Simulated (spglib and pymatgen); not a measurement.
Space group Immm (No. 71); a = 3.8058 Å, b = 7.6628 Å, c = 10.1648 Å, α = β = γ = 90.00°

```json
[
 {"atom": "Rb", "site": "4j", "symmetry": "mm2", "x": "0.0000", "y": "0.5000", "z": "0.1940"},
 {"atom": "Pd", "site": "2a", "symmetry": "mmm", "x": "0.0000", "y": "0.0000", "z": "0.0000"},
 {"atom": "Se", "site": "4h", "symmetry": "m2m", "x": "0.5000", "y": "0.2128", "z": "0.0000"}
]
```

Question: Decompose the zone-centre vibrations into irreducible representations and say which are IR or Raman active.

Answer: Point group mmm, 5 atoms in the primitive cell, 15 modes. Γ = 2Ag + B1g + B2g + 2B3g + 3B1u + 3B2u + 3B3u. Acoustic: B1u + B2u + B3u. IR active: 2B1u + 2B2u + 2B3u. Raman active: 2Ag + B1g + B2g + 2B3g. Silent: none. (Labels as in phonopy's character tables, standard setting.)

Structure: Materials Project mp-1069771, relaxed with DFT. By spglib and pymatgen, symprec 0.01 Å.
